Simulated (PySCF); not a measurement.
Gas-phase reaction: Ge₂H₆ + 3 Cl₂ ⇌ 2 GeHCl₃ + 4 H

Method: PySCF energies plus ideal-gas RRHO corrections (1 bar). † marks an energy on the PBE0/def2-TZVP geometry and frequencies; other levels use their own. MP2 and CCSD(T) freeze the core. Open shells (unrestricted): H (multiplicity 2); the rest are closed-shell singlets. Ge: all electrons, no relativistic terms. MP2 isn't extrapolated to the basis-set limit; its ΔH°(298 K) is -189.7 kJ in def2-SVP and -125.4 kJ in def2-TZVPP. CCSD(T) isn't extrapolated to the basis-set limit; its ΔH°(298 K) is -83.8 kJ in def2-SVP and -24.7 kJ in def2-TZVPP. The harmonic model lacks anharmonicity and excited electronic states, which grow with temperature; levels with a mode under 35 cm⁻¹ are left out. Internal rotation in Ge₂H₆ is treated as a harmonic vibration of one conformer, which makes the entropy rough.

| level | ΔE electronic, kJ | ΔH°(298 K), kJ | ΔS°(298 K), J/K | ΔG°(1000 K), kJ |
|---|---|---|---|---|
| BLYP/def2-TZVP† | 117 | 66 | 150 | -108 |
| CCSD(T)/def2-SVP† | -33 | -84 | 150 | -258 |
| M06-2X/def2-TZVP† | -32 | -83 | 150 | -257 |
| MP2/def2-SVP† | -139 | -190 | 150 | -364 |
| MP2/def2-TZVPP† | -74 | -125 | 150 | -300 |
| PBE/def2-SVP | 5 | -43 | 149 | -216 |
| PBE0/def2-SVP† | -36 | -87 | 150 | -261 |
| r2SCAN/def2-TZVP† | 12 | -39 | 150 | -213 |
| LDA/def2-TZVP† | 134 | 83 | 150 | -91 |
| ωB97M-V/def2-TZVP† | 35 | -15 | 150 | -190 |
ΔH° is lowest at MP2/def2-SVP† and highest at LDA/def2-TZVP†. No reference value is set beside these.
